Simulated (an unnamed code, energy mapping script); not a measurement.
# CrTe: J from the energies of magnetic orders, part 2 of 3

How strongly do the moments of CrTe couple under PBE+U (3.5 eV)? The plan is to run several orders and fit a Heisenberg model.

PBE with U = 3.5 eV on Cr d, ortho-atomic projectors; plane waves, U on orthogonalised atomic orbitals unless named otherwise, collinear spin, no spin–orbit coupling.

So far. Step 4 (Parallel start in cell A (4 atoms)): The run ends ferromagnetic.

### 5. Run 2 (compensated +−; cell A, 4 atoms)

This order reverses 2 of the 2 neighbours at 3.11 Å, 0 of the 6 neighbours at 3.98 Å and 12 of the 12 neighbours at 5.05 Å, counted for an average magnetic atom.

input.yaml

```yaml
crystal:
  lattice:
    - [3.981, 0.0, 0.0]
    - [-1.9905, 3.447647132, 0.0]
    - [0.0, 0.0, 6.211]
  atoms:
    - { symbol: Cr, position: [0.0, 0.0, 0.0], spin: 3.0 }
    - { symbol: Cr, position: [0.0, 0.0, 0.5], spin: -3.0 }
    - { symbol: Te, position: [0.333333333, 0.666666667, 0.25] }
    - { symbol: Te, position: [0.666666667, 0.333333333, 0.75] }
magnetization:
  spin_polarized: true
kpoints:
  mp_grid: { grid: [11, 11, 6] }
hamiltonian:
  xc: pbe
  hubbard:
    sites:
      - { species: Cr, l: d, u_eff: 3.5 }
      - { site: 0, l: d, u_eff: 3.5, starting_ns: [{ spin: up, occupation_matrix: cr1_major }, { spin: down, occupation_matrix: cr1_minor }] }
      - { site: 1, l: d, u_eff: 3.5, starting_ns: [{ spin: up, occupation_matrix: cr2_minor }, { spin: down, occupation_matrix: cr2_major }] }
    projectors: ortho-atomic
    occupation_matrices:
      cr1_major:
        matrix:
          - [0.977, 0.0, 0.0, 0.0, 0.0]
          - [0.0, 0.885, 0.0, 0.0, -0.069]
          - [0.0, 0.0, 0.885, -0.069, 0.0]
          - [0.0, 0.0, -0.069, 0.935, 0.0]
          - [0.0, -0.069, 0.0, 0.0, 0.935]
      cr1_minor:
        matrix:
          - [0.042, 0.0, 0.0, 0.0, 0.0]
          - [0.0, 0.099, 0.0, 0.0, 0.048]
          - [0.0, 0.0, 0.099, 0.048, 0.0]
          - [0.0, 0.0, 0.048, 0.066, 0.0]
          - [0.0, 0.048, 0.0, 0.0, 0.066]
      cr2_major:
        matrix:
          - [0.977, 0.0, 0.0, 0.0, 0.0]
          - [0.0, 0.885, 0.0, 0.0, 0.069]
          - [0.0, 0.0, 0.885, 0.069, 0.0]
          - [0.0, 0.0, 0.069, 0.935, 0.0]
          - [0.0, 0.069, 0.0, 0.0, 0.935]
      cr2_minor:
        matrix:
          - [0.042, 0.0, 0.0, 0.0, 0.0]
          - [0.0, 0.099, 0.0, 0.0, -0.048]
          - [0.0, 0.0, 0.099, -0.048, 0.0]
          - [0.0, 0.0, -0.048, 0.066, 0.0]
          - [0.0, -0.048, 0.0, 0.0, 0.066]
scf:
  occupations: { method: fermi_dirac, width: 0.05 }
output:
  eigenvalues: true
  write_density: true
  write_potential: true
  elf: true
  volumetric_format: npy
```

Run with:

```bash
dft run input.yaml --threads 4 --pin off --max-ram 8192MiB --backend cpu --events-out ev --progress --plain --runs-dir out
```

Numbers of over 12 decimals in the logs are rounded to 6 here.

Output:

```text
[...]
Crystal: 4 atoms, lattice volume = 85.246 Å³
Basis set: ecut = 420 eV, 1701 PW (Γ)
Bands: 40, of which v1, the nominal top of the filled ones, is band 30 counted from 1 (29 counted from 0)
Symmetry: 12 space group operations
[...]
k-points: 84 of 726
[...]
Starting moments: Σ|m| = 6 μB on 2 of 4 sites
Starting magnetic order: altermagnet, g-wave, bulk spin-momentum locking; spin-degenerate planes through Γ normal to [0 0 1], [1 -1 0], [1 2 0], [2 1 0] of the run's lattice
[...]
SCF iter   1: F=—  HF=-20711.611812 eV  |F-HF|=—  |Δ(HF+E_count)|=         —  Δρ=3.97e-2 (↑3.97e-2 ↓3.97e-2)  dr2=4.17e0  dr2_m=4.53e-1  M=-0.000 μB ∫|m|=7.737 μB  β_m=1.00  ethr=3.10e-3  ⟨swp⟩=5.8  Hψ=25850  notcnv=0  defer=60
[...]
SCF iter  13: F=-20711.944468 eV  HF=-20711.944468 eV  |F-HF|=6.65e-9  |Δ(HF+E_count)|=   7.49e-8  Δρ=5.69e-6 (↑5.69e-6 ↓4.53e-6)  dr2=3.36e-8  dr2_m=1.12e-8  M=-0.000 μB ∫|m|=8.606 μB  ethr=1.67e-10  ⟨swp⟩=8.0  Hψ=22165  notcnv=0
SCF 1 converged in 13 iterations: F = -20711.944468 eV  dr2 = 3.36e-8
[...]
SCF converged after 13 iterations
Magnetization: -0.0000 μB (30.0000 up, 30.0000 down)
Absolute magnetization: 8.6127 μB (∫|ρ↑−ρ↓|, with the PAW one-centre terms)
[...]
Per-site moments (μB) at R_I (Å): [(3.818269, 1.144182), (-3.818293, 1.144182), (3.112445197905418e-8, 1.144182), (3.112445198190954e-8, 1.144182)]
Free energy (F): -20711.944468 eV
[...]
Internal energy: -20711.914126 eV  (E = F + TS)
E sigma→0 (E₀):  -20711.929297 eV
Entropy (-TS):   -0.030341 eV (-7.585 meV/atom)
Fermi energy:    13.002446 eV
[...]
--- Specified on-site occupations, and those of the state reported ---
  electrons in the specified blocks: 9.9780 specified, 9.9755 found
[...]
--- Band table (eV; the first three rows and the last of 168) ---
  k-point 0 ↑: bands = [... 26 lower, 12.3664, 12.3664, 12.8235, 12.8235, 12.9292, 15.9758, 16.3385, 16.3385, ... 6 higher]
  k-point 1 ↑: bands = [... 26 lower, 11.9511, 11.9511, 12.3721, 13.2897, 13.2897, 15.8129, 16.2678, 16.2678, ... 6 higher]
  k-point 2 ↑: bands = [... 26 lower, 11.4087, 11.5246, 11.5246, 13.8398, 13.8398, 15.5743, 16.0940, 16.0940, ... 6 higher]
  k-point 83 ↓: bands = [... 26 lower, 10.2217, 10.5222, 10.5699, 13.0780, 13.3997, 15.9838, 16.5832, 16.5905, ... 6 higher]
Occupation matrices written to <dir>
```

Wall time 11 s (4 threads of Arm Neoverse V1, shared host); peak memory 0.82 GiB.

Spin moment in the sphere by atom:

```csv
atom,spin moment in the sphere (μB)
Cr1,3.82
Cr2,-3.82
Te3,0.00
Te4,0.00
```

The run ends antiferromagnetic, 286.49 meV a magnetic atom above the parallel order of its cell (energies taken at zero occupation width, not the printed F).

Spin density in the ac plane at fractional y = 0.000, with atoms of Cr within 0.2 Å of it.

Values in e/Å³, 21 rows by 14 columns, each cell a mean:
```
 3.8  2.4  0.8  0.3  0.1  0.0  0.0  0.0  0.0  0.0  0.1  0.4  1.2  2.8
 1.6  1.1  0.4  0.2  0.1  0.0  0.0  0.0  0.0  0.0  0.1  0.2  0.6  1.2
 0.4  0.3  0.2  0.1  0.0  0.0  0.0  0.0  0.0  0.0  0.0  0.1  0.2  0.3
 0.1  0.1  0.1  0.0  0.0  0.0  0.0  0.0  0.0  0.0  0.0  0.0  0.1  0.1
 0.0  0.0  0.0  0.0  0.0  0.0  0.0  0.0  0.0  0.0  0.0  0.0  0.0  0.0
 0.0  0.0  0.0  0.0  0.0  0.0  0.0  0.0  0.0  0.0  0.0  0.0  0.0  0.0
-0.1 -0.1 -0.1  0.0  0.0  0.0  0.0  0.0  0.0  0.0  0.0  0.0 -0.1 -0.1
-0.5 -0.4 -0.2 -0.1  0.0  0.0  0.0  0.0  0.0  0.0 -0.1 -0.1 -0.2 -0.4
-1.8 -1.2 -0.5 -0.2 -0.1  0.0  0.0  0.0  0.0  0.0 -0.1 -0.2 -0.7 -1.4
-4.3 -2.7 -0.9 -0.3 -0.1  0.0  0.0  0.0  0.0  0.0 -0.1 -0.4 -1.4 -3.2
-5.1 -3.1 -1.1 -0.3 -0.1  0.0  0.0  0.0  0.0  0.0 -0.1 -0.4 -1.6 -3.7
-2.6 -1.7 -0.6 -0.2 -0.1  0.0  0.0  0.0  0.0  0.0 -0.1 -0.3 -0.9 -2.0
-0.8 -0.6 -0.3 -0.1  0.0  0.0  0.0  0.0  0.0  0.0 -0.1 -0.1 -0.3 -0.6
-0.2 -0.2 -0.1 -0.1  0.0  0.0  0.0  0.0  0.0  0.0  0.0 -0.1 -0.1 -0.2
-0.1 -0.1  0.0  0.0  0.0  0.0  0.0  0.0  0.0  0.0  0.0  0.0  0.0 -0.1
 0.0  0.0  0.0  0.0  0.0  0.0  0.0  0.0  0.0  0.0  0.0  0.0  0.0  0.0
 0.1  0.1  0.0  0.0  0.0  0.0  0.0  0.0  0.0  0.0  0.0  0.0  0.0  0.1
 0.3  0.2  0.1  0.1  0.0  0.0  0.0  0.0  0.0  0.0  0.0  0.1  0.1  0.2
 0.9  0.6  0.3  0.1  0.1  0.0  0.0  0.0  0.0  0.0  0.1  0.2  0.4  0.7
 3.1  2.0  0.7  0.2  0.1  0.0  0.0  0.0  0.0  0.0  0.1  0.3  1.0  2.3
 5.2  3.2  1.1  0.3  0.1  0.0  0.0  0.0  0.0  0.0  0.1  0.4  1.6  3.8
```
Columns run along a (4.0 Å), rows up along c (6.2 Å). Atoms in or near the plane, at fractional coordinates: Cr at (0.00, 0.00), Cr at (0.00, 0.50).

ELF in the ac plane at fractional y = 0.000, with atoms of Cr within 0.2 Å of it. It is the smooth field of the valence electrons, not physical close to the nuclei.

Values, 21 rows by 14 columns, each cell a mean:
```
0.89 0.81 0.53 0.22 0.16 0.22 0.25 0.25 0.24 0.21 0.15 0.30 0.65 0.84
0.72 0.60 0.33 0.17 0.23 0.35 0.40 0.41 0.39 0.31 0.19 0.19 0.43 0.64
0.32 0.24 0.16 0.21 0.38 0.53 0.56 0.57 0.56 0.49 0.33 0.18 0.17 0.27
0.16 0.16 0.20 0.33 0.50 0.59 0.59 0.58 0.59 0.58 0.46 0.29 0.18 0.16
0.21 0.22 0.29 0.43 0.56 0.60 0.57 0.55 0.58 0.60 0.53 0.38 0.26 0.22
0.20 0.21 0.28 0.42 0.56 0.60 0.57 0.56 0.58 0.60 0.53 0.37 0.25 0.21
0.16 0.15 0.19 0.32 0.49 0.59 0.59 0.58 0.59 0.57 0.44 0.27 0.17 0.15
0.39 0.30 0.18 0.20 0.35 0.50 0.54 0.55 0.54 0.46 0.30 0.17 0.20 0.33
0.75 0.64 0.36 0.17 0.21 0.33 0.38 0.39 0.37 0.29 0.18 0.20 0.46 0.68
0.91 0.83 0.56 0.24 0.16 0.21 0.23 0.23 0.23 0.19 0.15 0.31 0.67 0.86
0.93 0.86 0.60 0.26 0.15 0.19 0.20 0.20 0.20 0.18 0.15 0.34 0.71 0.89
0.82 0.72 0.44 0.19 0.19 0.28 0.32 0.32 0.31 0.25 0.17 0.24 0.55 0.76
0.53 0.42 0.22 0.17 0.29 0.44 0.50 0.51 0.49 0.40 0.25 0.16 0.28 0.46
0.20 0.17 0.17 0.27 0.45 0.57 0.58 0.58 0.58 0.54 0.40 0.23 0.16 0.18
0.17 0.19 0.25 0.39 0.54 0.60 0.58 0.56 0.58 0.59 0.51 0.35 0.22 0.18
0.22 0.23 0.30 0.43 0.57 0.60 0.57 0.55 0.57 0.60 0.54 0.39 0.26 0.22
0.17 0.18 0.24 0.38 0.54 0.60 0.58 0.57 0.59 0.59 0.50 0.34 0.21 0.17
0.24 0.19 0.16 0.25 0.42 0.55 0.58 0.58 0.58 0.52 0.37 0.21 0.16 0.21
0.57 0.46 0.24 0.16 0.28 0.42 0.48 0.49 0.47 0.38 0.24 0.16 0.30 0.50
0.86 0.77 0.49 0.20 0.17 0.25 0.28 0.29 0.28 0.23 0.16 0.27 0.60 0.80
0.93 0.87 0.61 0.26 0.15 0.19 0.19 0.19 0.19 0.17 0.15 0.35 0.72 0.89
```
Columns run along a (4.0 Å), rows up along c (6.2 Å). Atoms in or near the plane, at fractional coordinates: Cr at (0.00, 0.00), Cr at (0.00, 0.50).

### 6. A changed input

The input is changed once more, to see how this run answers a poor choice.

input.yaml: that of step 5 with these lines changed.

```diff
@@ -15,3 +15,3 @@
 hamiltonian:
-  xc: pbe
+  xc: pbe96
   hubbard:
@@ -53,7 +53,4 @@
   occupations: { method: fermi_dirac, width: 0.05 }
+  max_iter: 100
 output:
   eigenvalues: true
-  write_density: true
-  write_potential: true
-  elf: true
-  volumetric_format: npy
```

Output:

```text
Error: YAML parse error: error: line 16 column 7: hamiltonian.xc: unknown variant `pbe96`, expected one of `lda`, `lda-pw`, `pw92`, `pbe`, `pbesol`, `rpbe`, `revpbe`, `blyp`, `pbe0`, `revpbe0`, `b3lyp`, `b3lyp5`, `hse06`, `wpbeh`, `hiss`, `lc_wpbe`, `cam_b3lyp`, `hf`, `r2scan`, `r2scanh`, `r2scan0`, `r2scan50`
  --> <input>:16:7
   |
14 |   mp_grid: { grid: [11, 11, 6] }
15 | hamiltonian:
16 |   xc: pbe96
   |       ^ hamiltonian.xc: unknown variant `pbe96`, expected one of `lda`, `lda-pw`, `pw92`, `pbe`, `pbesol`, `rpbe`, `revpbe`, `blyp`, `pbe0`, `revpbe0`, `b3lyp`, `b3lyp5`, `hse06`, `wpbeh`, `hiss`, `lc_wpbe`, `cam_b3lyp`, `hf`, `r2scan`, `r2scanh`, `r2scan0`, `r2scan50`
17 |   hubbard:
18 |     sites:
   |
```

The job ended after 0.02 s (4 threads; peak memory 0.027 GiB).

The run ended with an error.

The program's message: “Error: YAML parse error: error: line 16 column 7: hamiltonian.xc: unknown variant `pbe96`, expected one of `lda`, `lda-pw`, `pw92`, `pbe`, `pbesol`, `rpbe`, `revpbe`, `blyp`, `pbe0`, `revpbe0`, `b3lyp …”

The change that led to it: hamiltonian.xc = "pbe96".

### 7. Parallel start in cell B (8 atoms)

A new cell needs its own zero of energy.

input.yaml: that of step 6 with these lines changed.

```diff
@@ -2,10 +2,14 @@
   lattice:
-    - [3.981, 0.0, 0.0]
-    - [-1.9905, 3.447647132, 0.0]
-    - [0.0, 0.0, 6.211]
+    - [-3.981, 0.0, 0.0]
+    - [0.0, 6.895294264, 0.0]
+    - [1.9905, -3.447647132, -6.211]
   atoms:
     - { symbol: Cr, position: [0.0, 0.0, 0.0], spin: 3.0 }
-    - { symbol: Cr, position: [0.0, 0.0, 0.5], spin: -3.0 }
-    - { symbol: Te, position: [0.333333333, 0.666666667, 0.25] }
-    - { symbol: Te, position: [0.666666667, 0.333333333, 0.75] }
+    - { symbol: Cr, position: [0.5, 0.5, 0.0], spin: 3.0 }
+    - { symbol: Cr, position: [0.75, 0.75, 0.5], spin: 3.0 }
+    - { symbol: Cr, position: [0.25, 0.25, 0.5], spin: 3.0 }
+    - { symbol: Te, position: [0.875, 0.208333334, 0.75] }
+    - { symbol: Te, position: [0.375, 0.708333333, 0.75] }
+    - { symbol: Te, position: [0.125, 0.791666666, 0.25] }
+    - { symbol: Te, position: [0.625, 0.291666667, 0.25] }
 magnetization:
@@ -13,5 +17,5 @@
 kpoints:
-  mp_grid: { grid: [11, 11, 6] }
+  mp_grid: { grid: [12, 6, 12] }
 hamiltonian:
-  xc: pbe96
+  xc: pbe
   hubbard:
@@ -20,3 +24,5 @@
       - { site: 0, l: d, u_eff: 3.5, starting_ns: [{ spin: up, occupation_matrix: cr1_major }, { spin: down, occupation_matrix: cr1_minor }] }
-      - { site: 1, l: d, u_eff: 3.5, starting_ns: [{ spin: up, occupation_matrix: cr2_minor }, { spin: down, occupation_matrix: cr2_major }] }
+      - { site: 1, l: d, u_eff: 3.5, starting_ns: [{ spin: up, occupation_matrix: cr1_major }, { spin: down, occupation_matrix: cr1_minor }] }
+      - { site: 2, l: d, u_eff: 3.5, starting_ns: [{ spin: up, occupation_matrix: cr2_major }, { spin: down, occupation_matrix: cr2_minor }] }
+      - { site: 3, l: d, u_eff: 3.5, starting_ns: [{ spin: up, occupation_matrix: cr2_major }, { spin: down, occupation_matrix: cr2_minor }] }
     projectors: ortho-atomic
@@ -53,3 +59,2 @@
   occupations: { method: fermi_dirac, width: 0.05 }
-  max_iter: 100
 output:
```

Output:

```text
[...]
Crystal: 8 atoms, lattice volume = 170.493 Å³
Basis set: ecut = 420 eV, 3373 PW (Γ)
Bands: 80, of which v1, the nominal top of the filled ones, is band 60 counted from 1 (59 counted from 0)
Symmetry: 16 space group operations
[...]
k-points: 154 of 864
[...]
Starting moments: Σ|m| = 12 μB on 4 of 8 sites
[...]
k-point 1 ↑: bands = [... 56 lower, 10.3664, 10.4226, 10.6067, 10.6535, 10.8386, 10.8391, 11.8160, 12.3958, ... 16 higher]
  k-point 2 ↑: bands = [... 56 lower, 10.3405, 10.4490, 10.5838, 10.6692, 10.6697, 10.6794, 11.6823, 11.9950, ... 16 higher]
  k-point 153 ↓: bands = [... 56 lower, 16.4084, 16.4084, 16.5281, 16.5281, 16.7944, 16.7944, 16.9843, 16.9843, ... 16 higher]
Occupation matrices written to <dir>
[key lines of the parts left out:]
SCF converged after 13 iterations
Magnetization: 16.0000 μB (68.0000 up, 52.0000 down)
Free energy (F): -41425.021448 eV
Fermi energy:    13.169752 eV
```

The job ended after 1.8 min (4 threads; peak memory 3.2 GiB).

The run ends ferromagnetic. For each magnetic atom its energy differs from the parallel run of the first cell by -1.66 meV, an error that one common reference would have brought in.

### 8. Run 4 (compensated +−+−; cell B, 8 atoms)

This order reverses 1 of the 2 neighbours at 3.11 Å, 4 of the 6 neighbours at 3.98 Å and 6 of the 12 neighbours at 5.05 Å, counted for an average magnetic atom.

input.yaml: that of step 7 with these lines changed.

```diff
@@ -7,5 +7,5 @@
     - { symbol: Cr, position: [0.0, 0.0, 0.0], spin: 3.0 }
-    - { symbol: Cr, position: [0.5, 0.5, 0.0], spin: 3.0 }
+    - { symbol: Cr, position: [0.5, 0.5, 0.0], spin: -3.0 }
     - { symbol: Cr, position: [0.75, 0.75, 0.5], spin: 3.0 }
-    - { symbol: Cr, position: [0.25, 0.25, 0.5], spin: 3.0 }
+    - { symbol: Cr, position: [0.25, 0.25, 0.5], spin: -3.0 }
     - { symbol: Te, position: [0.875, 0.208333334, 0.75] }
@@ -24,5 +24,5 @@
       - { site: 0, l: d, u_eff: 3.5, starting_ns: [{ spin: up, occupation_matrix: cr1_major }, { spin: down, occupation_matrix: cr1_minor }] }
-      - { site: 1, l: d, u_eff: 3.5, starting_ns: [{ spin: up, occupation_matrix: cr1_major }, { spin: down, occupation_matrix: cr1_minor }] }
+      - { site: 1, l: d, u_eff: 3.5, starting_ns: [{ spin: up, occupation_matrix: cr1_minor }, { spin: down, occupation_matrix: cr1_major }] }
       - { site: 2, l: d, u_eff: 3.5, starting_ns: [{ spin: up, occupation_matrix: cr2_major }, { spin: down, occupation_matrix: cr2_minor }] }
-      - { site: 3, l: d, u_eff: 3.5, starting_ns: [{ spin: up, occupation_matrix: cr2_major }, { spin: down, occupation_matrix: cr2_minor }] }
+      - { site: 3, l: d, u_eff: 3.5, starting_ns: [{ spin: up, occupation_matrix: cr2_minor }, { spin: down, occupation_matrix: cr2_major }] }
     projectors: ortho-atomic
```

Output:

```text
[...]
Crystal: 8 atoms, lattice volume = 170.493 Å³
Basis set: ecut = 420 eV, 3373 PW (Γ)
Bands: 80, of which v1, the nominal top of the filled ones, is band 60 counted from 1 (59 counted from 0)
Symmetry: 4 space group operations
[...]
k-points: 154 of 864 (time reversal used)
[...]
Starting moments: Σ|m| = 12 μB on 4 of 8 sites
[...]
k-point 1 ↑: bands = [... 56 lower, 12.1232, 12.5385, 12.6687, 12.8141, 13.5792, 14.1091, 15.0539, 15.5327, ... 16 higher]
  k-point 2 ↑: bands = [... 56 lower, 11.8437, 12.4112, 12.7257, 12.8919, 13.6746, 14.0481, 14.9632, 15.4620, ... 16 higher]
  k-point 153 ↓: bands = [... 56 lower, 10.9074, 11.4219, 12.1980, 12.8076, 13.2769, 13.8502, 15.1024, 15.1774, ... 16 higher]
Occupation matrices written to <dir>
[key lines of the parts left out:]
SCF converged after 13 iterations
Magnetization: 0.0001 μB (60.0000 up, 60.0000 down)
Free energy (F): -41424.419328 eV
Fermi energy:    13.026779 eV
```

Elapsed: 2.8 min, on 4 threads; peak memory 3.3 GiB.

The run ends antiferromagnetic, 151.37 meV a magnetic atom above the parallel order of its cell (energies taken at zero occupation width, not the printed F).

### 9. Run 5 (uncompensated +++−; cell B, 8 atoms)

This order reverses 1 of the 2 neighbours at 3.11 Å, 2 of the 6 neighbours at 3.98 Å and 6 of the 12 neighbours at 5.05 Å, counted for an average magnetic atom.

input.yaml: that of step 8 with these lines changed.

```diff
@@ -7,3 +7,3 @@
     - { symbol: Cr, position: [0.0, 0.0, 0.0], spin: 3.0 }
-    - { symbol: Cr, position: [0.5, 0.5, 0.0], spin: -3.0 }
+    - { symbol: Cr, position: [0.5, 0.5, 0.0], spin: 3.0 }
     - { symbol: Cr, position: [0.75, 0.75, 0.5], spin: 3.0 }
@@ -24,3 +24,3 @@
       - { site: 0, l: d, u_eff: 3.5, starting_ns: [{ spin: up, occupation_matrix: cr1_major }, { spin: down, occupation_matrix: cr1_minor }] }
-      - { site: 1, l: d, u_eff: 3.5, starting_ns: [{ spin: up, occupation_matrix: cr1_minor }, { spin: down, occupation_matrix: cr1_major }] }
+      - { site: 1, l: d, u_eff: 3.5, starting_ns: [{ spin: up, occupation_matrix: cr1_major }, { spin: down, occupation_matrix: cr1_minor }] }
       - { site: 2, l: d, u_eff: 3.5, starting_ns: [{ spin: up, occupation_matrix: cr2_major }, { spin: down, occupation_matrix: cr2_minor }] }
```

Output:

```text
[...]
Crystal: 8 atoms, lattice volume = 170.493 Å³
Basis set: ecut = 420 eV, 3373 PW (Γ)
Bands: 80, of which v1, the nominal top of the filled ones, is band 60 counted from 1 (59 counted from 0)
Symmetry: 4 space group operations
[...]
k-points: 242 of 864
[...]
Starting moments: Σ|m| = 12 μB on 4 of 8 sites
[...]
k-point 1 ↑: bands = [... 56 lower, 10.6017, 11.1094, 11.6611, 11.8130, 12.5007, 12.5435, 12.8496, 12.9584, ... 16 higher]
  k-point 2 ↑: bands = [... 56 lower, 10.5895, 10.9975, 11.3715, 11.5883, 12.4432, 12.5766, 12.7824, 13.1675, ... 16 higher]
  k-point 241 ↓: bands = [... 56 lower, 13.0910, 14.6250, 14.7849, 15.5912, 15.7654, 16.3633, 16.4886, 16.6896, ... 16 higher]
Occupation matrices written to <dir>
[key lines of the parts left out:]
SCF converged after 18 iterations
Magnetization: 7.9594 μB (63.9797 up, 56.0203 down)
Free energy (F): -41424.394800 eV
Fermi energy:    13.045298 eV
```

It took 4.5 min on 4 threads; peak memory 4.7 GiB; 17 min of CPU time.

The run ends ferrimagnetic, 159.25 meV a magnetic atom above the parallel order of its cell (energies taken at zero occupation width, not the printed F).

(Part 2 of 3 ends here.)

[Logs and program files are shortened in this print: banners, set-up blocks, solver, clock and traceback lines can be left out without a mark of their own.]

[Logs are printed without paths, hosts, clocks, repeated set-up lines and the standing remarks that a program may print on its own settings, such as how far it seeks lower states.]

[Hosts, paths, dates, database ids (printed as entryN), source tags and the programs' standing remarks are cut or masked in the printed files.]

[Where a cell is said to come from a database of computed structures, the database is the Materials Project.]
